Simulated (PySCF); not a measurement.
Gas-phase reaction: 2 SiCl4 + SiO(OH)2 → SiOCl2 + 2 SiCl3OH

Computed with PySCF and rigid-rotor harmonic-oscillator thermochemistry at 1 bar. † marks an energy on the PBE0/def2-TZVP geometry and frequencies; other levels use their own. CCSD(T) freezes the core. 6-31G* has spherical d functions here. All species are closed-shell singlets. B3LYP is the form with VWN-RPA correlation. SiO(OH)2, SiOCl2, SiCl3OH: computed as isolated molecules; such fragments, hydroxides, amides, oligomers or adducts are transient or little studied in the gas. CCSD(T) isn't extrapolated to the basis-set limit.

```csv
level,"ΔH°(298 K), kJ"
B3LYP/6-31G*,…
CCSD(T)/def2-SVP†,…
PBE0/def2-TZVP,7
LDA/def2-TZVP†,6
ωB97X-V/def2-TZVP†,9
```

Question: Some entries are withheld; supply them.

Answer: 
- B3LYP/6-31G*, ΔH°(298 K), kJ: -9
- CCSD(T)/def2-SVP†, ΔH°(298 K), kJ: 5
